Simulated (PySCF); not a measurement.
B3LYP has the VWN-RPA correlation part, as in Gaussian. 

Z-matrix (Å, degrees):
```
C
F 1 1.3153
F 1 1.3155 2 109.14
B 1 1.5025 2 125.37 3 -179.96
H 4 1.1851 1 118.12 2 179.89
H 4 1.1853 5 124.06 1 179.99
```
Charge 0, spin multiplicity 2.

### Question
Predict the total energy, dipole moment and highest occupied spin orbital from B3LYP-D3(BJ)/def2-TZVP run with PySCF 2.14.0.

### Answer

- total energy = -7181.23 eV
- dipole moment = 0.03 D
- highest occupied spin orbital = -7.06 eV
